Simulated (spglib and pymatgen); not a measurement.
Space group I4/mmm (No. 139); a = b = 3.972 Å, c = 10.900 Å, α = β = γ = 90.00°

| atom | site | symmetry | x | y | z |
|---|---|---|---|---|---|
| Yb | 2a | 4/mmm | 0.0000 | 0.0000 | 0.0000 |
| Mn | 4d | -4m2 | 0.0000 | 0.5000 | 0.2500 |
| Ge | 4e | 4mm | 0.0000 | 0.0000 | 0.3783 |

### Question
Which lines does a powder of this crystal give with Cu Kα radiation (λ = 1.54184 Å)?

### Answer
Simulated powder pattern, Cu Kα, λ = 1.54184 Å (kinematic, ideal powder, no thermal factors, no anomalous dispersion; the 30 strongest lines at most, above 1 %, up to 2θ = 90°):

```json
[
 {"2θ (°)": "16.26", "d (Å)": "5.450", "I/Imax (%)": "6.7", "hkl": "(002)"},
 {"2θ (°)": "23.84", "d (Å)": "3.732", "I/Imax (%)": "12", "hkl": "(101)"},
 {"2θ (°)": "31.86", "d (Å)": "2.809", "I/Imax (%)": "34", "hkl": "(110)"},
 {"2θ (°)": "32.87", "d (Å)": "2.725", "I/Imax (%)": "6.5", "hkl": "(004)"},
 {"2θ (°)": "33.42", "d (Å)": "2.681", "I/Imax (%)": "100", "hkl": "(103)"},
 {"2θ (°)": "35.97", "d (Å)": "2.497", "I/Imax (%)": "94", "hkl": "(112)"},
 {"2θ (°)": "45.68", "d (Å)": "1.986", "I/Imax (%)": "53", "hkl": "(200)"},
 {"2θ (°)": "46.43", "d (Å)": "1.956", "I/Imax (%)": "3.6", "hkl": "(114)"},
 {"2θ (°)": "47.58", "d (Å)": "1.911", "I/Imax (%)": "42", "hkl": "(105)"},
 {"2θ (°)": "48.81", "d (Å)": "1.866", "I/Imax (%)": "2.5", "hkl": "(202)"},
 {"2θ (°)": "52.17", "d (Å)": "1.753", "I/Imax (%)": "3.6", "hkl": "(211)"},
 {"2θ (°)": "57.41", "d (Å)": "1.605", "I/Imax (%)": "5.1", "hkl": "(204)"},
 {"2θ (°)": "57.77", "d (Å)": "1.596", "I/Imax (%)": "42", "hkl": "(213)"},
 {"2θ (°)": "60.72", "d (Å)": "1.525", "I/Imax (%)": "17", "hkl": "(116)"},
 {"2θ (°)": "64.25", "d (Å)": "1.450", "I/Imax (%)": "1.6", "hkl": "(107)"},
 {"2θ (°)": "66.59", "d (Å)": "1.404", "I/Imax (%)": "17", "hkl": "(220)"},
 {"2θ (°)": "68.09", "d (Å)": "1.377", "I/Imax (%)": "29", "hkl": "(215)"},
 {"2θ (°)": "68.92", "d (Å)": "1.362", "I/Imax (%)": "7.4", "hkl": "(008)"},
 {"2θ (°)": "69.07", "d (Å)": "1.360", "I/Imax (%)": "1.1", "hkl": "(222)"},
 {"2θ (°)": "75.72", "d (Å)": "1.256", "I/Imax (%)": "6.3", "hkl": "(310)"},
 {"2θ (°)": "76.28", "d (Å)": "1.248", "I/Imax (%)": "2.1", "hkl": "(224)"},
 {"2θ (°)": "76.59", "d (Å)": "1.244", "I/Imax (%)": "9.2", "hkl": "(303)"},
 {"2θ (°)": "77.94", "d (Å)": "1.226", "I/Imax (%)": "5.7", "hkl": "(118)"},
 {"2θ (°)": "78.08", "d (Å)": "1.224", "I/Imax (%)": "19", "hkl": "(312)"},
 {"2θ (°)": "82.36", "d (Å)": "1.171", "I/Imax (%)": "1.7", "hkl": "(217)"},
 {"2θ (°)": "85.88", "d (Å)": "1.132", "I/Imax (%)": "7.8", "hkl": "(305)"},
 {"2θ (°)": "86.66", "d (Å)": "1.123", "I/Imax (%)": "16", "hkl": "(208)"}
]
```

Coordinates from mp-20670 of the Materials Project (computed, not measured). (spglib and pymatgen; tolerance 0.01 Å.)
